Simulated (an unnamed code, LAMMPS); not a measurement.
# Forces and charges in liquid mixture of acetonitrile and H2O at 300 K (204 atoms), part 2 of 2

Wanted: forces, charges and levels of liquid mixture of acetonitrile and H2O at 300 K (204 atoms).

unnamed code; Kohn-Sham DFT, PBEsol, PAW (set soft_2), plane waves.

The cell: 58 C, 29 N, 107 H and 10 O. The network of contacts between molecules at the start is that of the classical potential that made the cell. The functional has no dispersion term. The density was typed from a rule of thumb and may lie off the real one at this temperature. The Brillouin zone is sampled at Γ only, in a cell whose shortest periodic width is 14 Å.

So far: Starting point; The classical run that made the cell; Plane-wave single point.

## Step 3: Plane-wave single point (continued)

Electrostatic potential energy in the ab plane at fractional z = 0.254, with atoms of C and N and H and O within 0.2 Å of it. With pseudopotentials it is smooth inside the atoms' cores, unlike the true potential.

Ten even steps from '0' (-35 eV) to '9' (5 eV), each cell a mean:
```
9999999999999999999999999862368899986699
9999999999999999999999999886678789999999
9999999999999999999999999899999999999999
9999999999999988899999999999999999899999
9999999999999873589999999999999995237999
9999999999999986789999999999999994017999
9999999999999999999999999999999999889999
9999999999999999999999999866899999999999
9999999999999999999999999831478999999999
9999988899999999999999998852345799999999
9999883179999999999999999987200178999999
9999996589999988999999999998400012899999
9999999999998602899999999999985000799999
9999999999996105999999999999999667999999
9999976877998447999999889999999999999999
9999400034899999999999768899999999999999
9999721488999999999999876578999999999999
9999999999999999999999975237899999999999
9999999999999999999999984004899999999999
9998548999999997457999997557999999999999
9998315688999991003999999999999999999999
9998600068999997337999999999999997348999
9999731378999999999999999999999997201279
9999887778999999999999999986789999800049
```
Columns run along a (13.9 Å; values clipped at the 3rd and 97th percentile), rows up along b (13.9 Å). Atoms in or near the plane, at fractional coordinates: C at (0.74, 0.54), N at (0.80, 0.48), N at (0.41, 0.13), C at (0.15, 0.08), H at (0.11, 0.15), H at (0.17, 0.54), O at (0.91, 0.02), H at (0.86, 0.07), H at (0.36, 0.47), O at (0.14, 0.33).

Mean Löwdin charges: C -0.13, H +0.28, N -0.23, O -0.74 e (they miss 1.5 % of the electrons, so they add up to more than the cell's charge).

## Step 4: Local order

These statistics describe the geometry on which the runs were made.

Density 0.851 g/cm³, 13.11 Å³ an atom.

g(r), total and by pair (bins of 0.2 Å):

```
r (Å)  total   H-H    H-C   H-N    H-O   C-C    C-N
 0.90   0.65  0.00   0.00  0.00  12.55  0.00   0.00
 1.10   5.22  0.00  12.53  0.00   7.55  0.00  13.50
 1.30   0.05  0.00   0.00  0.00   0.00  0.67   0.00
 1.50   0.67  0.00   0.00  0.00   0.40  8.04   0.00
 1.70   1.29  4.64   0.00  0.12   0.00  0.00   0.00
 1.90   0.54  1.25   0.13  0.86   0.54  0.00   0.00
 2.10   1.02  0.08   3.13  0.39   0.23  0.00   0.00
 2.30   0.15  0.31   0.10  0.19   0.18  0.00   0.00
 2.50   0.37  0.72   0.08  0.33   0.47  0.00   0.86
 2.70   0.59  0.61   0.14  1.02   1.09  0.00   1.82
 2.90   0.67  0.64   0.39  1.18   2.03  0.00   0.15
 3.10   1.04  0.76   0.73  3.17   1.04  0.07   0.52
 3.30   0.94  0.67   0.70  2.11   1.89  0.12   0.98
 3.50   1.10  0.96   1.24  1.10   0.97  0.61   1.81
 3.70   1.11  0.91   1.02  0.95   0.94  0.96   2.29
 3.90   1.01  0.89   0.93  1.04   0.91  1.48   0.96
 4.10   1.16  1.11   1.19  0.98   0.78  1.46   1.02
 4.30   1.12  1.11   1.16  1.00   1.29  1.41   0.93
 4.50   1.12  0.97   1.33  0.93   1.18  1.28   0.99
 4.70   1.17  1.03   1.39  0.97   1.18  1.52   1.04
 4.90   1.13  1.25   1.25  0.97   0.54  1.34   0.76
 5.10   1.00  1.15   1.08  0.86   0.91  1.02   0.73
 5.30   0.98  1.08   0.93  0.78   0.96  1.17   0.83
 5.50   0.97  1.03   1.00  0.86   0.72  0.99   0.88
 5.70   0.99  1.06   1.02  0.86   0.98  1.05   0.95
 5.90   0.94  1.05   0.97  0.87   0.86  0.85   0.85
 6.10   0.92  0.93   0.88  1.02   0.96  0.87   0.76
 6.30   0.99  1.06   0.94  1.00   0.91  0.76   1.11
```

Bonds by pair of elements; cutoffs follow the first minimum of g(r), held within bounds set by covalent radii, and pairs that aren't listed don't count as bonded:

```
pair A-B  cutoff (Å)  bonds  mean length (Å)  spread (Å)  shortest (Å)  B about A  A about B
     H-C        1.34     87             1.09       0.032          1.01      0.813        1.5
     H-O        1.21     20                1           0             1      0.187          2
     C-C        1.85     29             1.46       0.031          1.40          1          1
     C-N        1.62     29             1.17       0.018          1.15        0.5          1
```

How many atoms have how many bonded neighbours:

```
element  mean    1   2   4
      C     3    0  29  29
      H     1  107   0   0
      N     1   29   0   0
      O     2    0  10   0
```

Bond angles (no mean is given where the spread exceeds 20°):

```
angle  count  mean (°)  spread (°)
H-C-H     87       108         4.2
C-C-H     87       111         4.2
C-C-N     29       174           4
H-O-H     10       110           0
```

Bond length by coordination (bonds to H left out):

```
element  coordination  atoms  mean bond length (Å)
      C             2     29                  1.31
      C             4     29                  1.46
```

Counting bonds as in the table, 50 % of C atoms have 2 and as many 4, all H atoms have 1, all N atoms have 1 and all O atoms have 2 bonded neighbours. The H-C-H angle averages 108° with a spread of 4°.

A closer look about C110, which bears the longest force: 9 atoms, nearest first, numbered in the order of the input, with positions taken from that point.

```
atom      x      y      z  distance (Å)  bonds  Löwdin charge (e)     Fx     Fy  Fz (eV/Å)
C110   0.00   0.00   0.00          0.00      2               0.23  -1.69  -0.70       4.81
N111  -0.43   0.01   1.12          1.20      1              -0.24   1.19   0.61      -3.11
C109   0.41  -0.47  -1.25          1.40      4              -0.51  -0.32   1.33      -1.67
H114  -0.46  -0.80  -1.80          2.02      1               0.26  -0.57  -0.62      -0.22
H113   1.15  -1.22  -1.23          2.08      1               0.26   0.81  -1.04       0.25
H112   0.79   0.33  -1.90          2.08      1               0.24   0.36   0.39      -0.02
 N33   2.99   0.44   0.05          3.02      1              -0.26  -0.27   1.65       1.76
 C32   2.74   1.22   0.90          3.13      2               0.25   0.29  -1.70      -2.25
 H53  -1.17   1.75  -2.43          3.21      1               0.24   0.76  -0.46      -0.61
```

The column of bonds counts only the pairs H-C within 1.34 Å, H-O within 1.21 Å, C-C within 1.85 Å, C-N within 1.62 Å; other neighbours, such as metal atoms beside each other in a compound, aren't counted, and periodic images can show an atom twice.

## Step 5: What came out

| Item | Value |
| --- | --- |
| free energy per atom | -159.5993 eV/atom |
| pressure | -0.5192 GPa |
| r.m.s. force component | 0.9611 eV/Å |
| gap (highest filled to lowest empty level) | 4.294 eV |
| wall time of the 1 DFT run | 33 s |

Between filled and empty levels lie 4.29 eV (at Γ alone); a semilocal functional tends to put such gaps too low. In a disordered cell it changes from sample to sample and from frame to frame. Counting bonds as in the table, 50 % of C atoms have 2 and as many 4, all H atoms have 1, all N atoms have 1 and all O atoms have 2 bonded neighbours.

What to keep in mind: The force components of 0.96 eV/Å r.m.s. hold both thermal displacement and the mismatch between the potential that made the cell and DFT, above all in bond lengths inside molecules. The pressure of a single frame lacks the kinetic term.

Wall times in the study that this comes from, which may hold more runs than are used here (H107C58N29O10, 204 atoms), on shared hosts:

| program | run | level | k-mesh | cutoff | hardware | wall time |
| --- | --- | --- | --- | --- | --- | --- |
| unnamed code | SCF and DOS | PBEsol | 1×1×1 | 420 eV | 8 threads of Arm Neoverse V1 | 33 s |

[Logs are printed without paths, hosts, clocks, repeated set-up lines and the standing remarks that a program may print on its own settings, such as how far it seeks lower states.]

[Hosts, paths, dates, database ids (printed as entryN), source tags and the programs' standing remarks are cut or masked in the printed files.]
